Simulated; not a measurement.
**One base run on Rb2ScCuI6 (P1, 10 atoms in the cell) and variants with one or two settings moved**

```
CELL_PARAMETERS angstrom
      0.00000     5.59276     5.59276
      5.59276     0.00000     5.59276
      5.59276     5.59276     0.00000
ATOMIC_POSITIONS crystal
  Rb 0.23364 0.25276 0.24846
  Rb 0.76022 0.75610 0.73122
  Cu 0.48916 0.51987 0.50147
  Sc 0.02088 0.98489 0.99887
  I  0.76026 0.23959 0.24449
  I  0.24513 0.75350 0.76118
  I  0.26758 0.72956 0.25653
  I  0.72506 0.25556 0.75536
  I  0.24118 0.25323 0.75678
  I  0.75689 0.75493 0.24566
```

Base run A: PBE, self-consistent single point.

Its settings: kpoints.mp_grid.grid = 2 2 2; hamiltonian.xc = pbe; hamiltonian.pseudopotentials = {kind: paw} (the program's default PAW files); scf.occupations.method = cold; scf.occupations.width = 0.0073 Ry.

The starting cell was generated: these elements placed on a structure prototype, without a prior relaxation; it need not be a known phase or ordering of this composition. Its atoms were displaced at random. Spin-orbit coupling is off. In the base run, with a pressure of about 4 GPa the cell is away from its equilibrium volume at this level. In the base run, forces exceed 1 eV/Å. The program's pressure includes its estimate of the finite-basis (Pulay) stress.

ΔF is the free energy per atom less that of run A. 

Run A gave: pressure (GPa) 4.00; largest force (eV/Å) 1.339; gap on the mesh (eV) 1.521; k-points 8.

Runs:
- B: parallel starting moments (0 0 0.05 0 0 0 0 0 0 0 μB); magnetization.spin_polarized: default → true
- C: kpoints.mp_grid.shift: default → 0.5 0.5 0.5
- D: crystal.symmetry.detect: default → false
- E: kpoints.mp_grid.grid: 2 2 2 → 3 3 3
- F: scf.convergence.dr2_threshold: default (1e-07 eV) → 1e-10 eV
- G: scf.mixing.algorithm: default (the program chose MSR1) → anderson; scf.mixing.beta: default → 0.05
- H: scf.mixing.preconditioner: default (the program chose Resta) → local_kerker
- I: scf.algorithm: default → direct_min

Task: What does run E change against A?

Result: The free energy goes down by 18.9 meV/atom, the pressure goes from 4.00 to 3.73 GPa, the largest force goes from 1.339 to 1.372 eV/Å and the gap on the mesh goes from 1.521 to 1.733 eV.

Task: What does run C change against A?

Result: The free energy drops by 20.3 meV/atom, the pressure goes from 4.00 to 3.71 GPa, the largest force goes from 1.339 to 1.376 eV/Å and the gap on the mesh goes from 1.521 to 1.927 eV.

```csv
run,ΔF (meV/atom),pressure (GPa),largest force (eV/Å),gap on the mesh (eV),k-points
A,0.00,4.00,1.339,1.521,8
B,0.00,4.00,1.339,1.521,8
C,-20.3,3.71,1.376,1.927,4
D,0.00,4.00,1.339,1.521,8
E,-18.9,3.73,1.372,1.733,14
F,0.00,4.00,1.339,1.521,8
G,0.00,4.00,1.339,1.521,8
H,0.00,4.00,1.339,1.521,8
I,0.00,4.00,1.339,1.521,8
```

Keys are those of the program.
